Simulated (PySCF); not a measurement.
Gas-phase reaction: 3 InCl + O = In2O + InCl3

Method: PySCF energies plus ideal-gas RRHO corrections (1 bar). † marks an energy on the PBE0/def2-TZVP geometry and frequencies. CCSD(T) freezes the core. Open shells (unrestricted): O (multiplicity 3, electronic degeneracy 9); the rest are closed-shell singlets. Spin-orbit splitting is ignored; it lowers the true energy and changes the entropy of O. B3LYP is the form with VWN-RPA correlation. In: scalar-relativistic def2 core potential, no spin-orbit coupling. CCSD(T) isn't extrapolated to the basis-set limit; its ΔH°(298 K) is -404.0 kJ in def2-SVP and -417.0 kJ in def2-TZVPP. The harmonic model lacks anharmonicity and excited electronic states, which grow with temperature; levels with a mode under 35 cm⁻¹ are left out. Soft modes under 120 cm⁻¹ make the harmonic entropy rough for In2O, InCl3.

ΔH° and ΔS° at 298 K: B3LYP/def2-TZVP† -375 kJ, -261 J/K; BLYP/def2-TZVP† -385 kJ, -261 J/K; CCSD(T)/def2-SVP† -404 kJ, -261 J/K.

Problem. With the heat capacities included, give log10 K (1 bar) at 500, 800, 1000, 1200, 2500 K from B3LYP/def2-TZVP†, BLYP/def2-TZVP†, CCSD(T)/def2-SVP†.

Solution. 
```tsv
T (K)	B3LYP/def2-TZVP†	BLYP/def2-TZVP†	CCSD(T)/def2-SVP†
500	25.6	26.6	28.6
800	11.0	11.6	12.9
1000	6.2	6.7	7.7
1200	3.0	3.4	4.2
2500	-5.2	-5.0	-4.6
```
